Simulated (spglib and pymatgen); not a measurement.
```cif
data_Mg4Pt4
_chemical_formula_sum 'Mg4 Pt4'
_space_group_name_H-M_alt 'P213'
_space_group_IT_number 198
_space_group_name_Hall 'P 2ac 2ab 3'
_cell_length_a 5.04225
_cell_length_b 5.04225
_cell_length_c 5.04225
_cell_angle_alpha 90.000
_cell_angle_beta 90.000
_cell_angle_gamma 90.000
loop_
_atom_site_label
_atom_site_type_symbol
_atom_site_symmetry_multiplicity
_atom_site_Wyckoff_symbol
_atom_site_fract_x
_atom_site_fract_y
_atom_site_fract_z
_atom_site_occupancy
Mg1 Mg 4 a 0.84429 0.84429 0.84429 1
Pt1 Pt 4 a 0.14663 0.14663 0.14663 1
```

### Question
Describe the stacking of atomic layers parallel to (001) and the surface mesh of an ideal cut.

### Answer
Surface mesh 5.042 Å × 5.042 Å, angle 90.0°, area 25.42 Å². The stacking repeats (up to a lateral shift) every 5.042 Å. Layers (atoms within 0.1 Å grouped), per mesh:

```csv
layer,height (Å),atoms,gap to next (Å)
1,0.02,Pt Mg,1.00
2,1.02,Mg Pt,1.52
3,2.54,Pt Mg,1.00
4,3.54,Mg Pt,1.52
```

Structure: Materials Project mp-12651, relaxed with DFT. (spglib and pymatgen; tolerance 0.01 Å.)
